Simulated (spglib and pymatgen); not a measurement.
```
Hf2Te3
1.0
    3.50283     2.02236     6.59720
   -3.50283     2.02236     6.59720
    0.00000    -4.04471     6.59720
Hf Te
4 6
Direct
  0.50000   0.50000   0.50000
  0.83954   0.83954   0.83954
  0.16046   0.16046   0.16046
  0.00000   0.00000   0.00000
  0.07772   0.42591   0.73511
  0.92228   0.57409   0.26489
  0.42591   0.73511   0.07772
  0.57409   0.26489   0.92228
  0.73511   0.07772   0.42591
  0.26489   0.92228   0.57409
```

Question: Compute the reciprocal basis b1, b2, b3 (a_i·b_j = 2π δ_ij).

Answer: rows in 1/Å:
```
 0.8969   0.5178   0.3175
-0.8969   0.5178   0.3175
 0.0000  -1.0356   0.3175
```

Zone volume 0.8846 Å⁻³.

Question: How many irreducible k-points remain of a Γ-centred 4×4×4 mesh, with time reversal?

Answer: 14 of 64.

Question: Which high-symmetry points and path would a band plot use?

Answer: One answer among several that fit: the path of Hinuma et al. (seekpath, lattice type hR1): Γ–T, T–H_2, H_0–L, L–Γ, Γ–S_0, S_2–F, F–Γ.

```
point      k1       k2      k3
-----  ------  -------  ------
Γ      0.0000   0.0000  0.0000
T      0.5000   0.5000  0.5000
H_2    0.7707   0.2293  0.5000
H_0    0.5000  -0.2293  0.2293
L      0.5000   0.0000  0.0000
S_0    0.3647  -0.3647  0.0000
S_2    0.6353   0.0000  0.3647
F      0.5000   0.0000  0.5000
```

Coordinates from mp-1224444 of the Materials Project (computed, not measured). Analysis: spglib and pymatgen, 0.01 Å.
